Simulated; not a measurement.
**Worked sum: formation energy of C3N4 (I-43d) from the elements**

We look at the formation energy of C3N4 (I-43d) from the elements. Reaction: 3 C (graphite) + 2 N2 (gas) → C3N4 (I-43d). A negative value means that the right-hand side lies lower. The value is per atom of the solid.

C3N4 (I-43d), 14 atoms in the cell; this is a structure built by hand that this text hasn't matched to a measured one. Conventional cell: a = b = c = 5.427 Å, α = β = γ = 90.00°.

The program with PAW potentials; structures come from PBE+D3(BJ) relaxations, nuclei static, no net charge. The program runs with its default PAW set. Other levels take these structures. The lattices are those relaxed with PBE+D3(BJ), so at other levels the solids can be strained, which adds to the spread.

Total energies of the cells in eV, at zero smearing width. They compare only within one column; the weights balance every element.

```
cell          atoms  weight   PBE+D3(BJ)         RPBE
------------  -----  ------  -----------  -----------
C3N4 (I-43d)     14      +1  -4569.90566  -4586.12261
C (graphite)      4    −3/2  -1004.33912  -1008.87576
N2 (gas)          2      −4   -768.03814   -771.50821
```

PBE+D3(BJ): (-4569.90566) − 3/2 × (-1004.33912) − 4 × (-768.03814) = 8.756 eV; dividing by 14 atoms gives 0.63 eV/atom.

RPBE: (-4586.12261) − 3/2 × (-1008.87576) − 4 × (-771.50821) = 13.224 eV; dividing by 14 atoms gives 0.94 eV/atom.

What follows from the PBE+D3(BJ) value: A formula unit of C3N4 has 7 atoms, so it forms with 0.6254 × 7 = 4.378 eV, or 422.4 kJ/mol at 96.485 kJ/mol per eV.
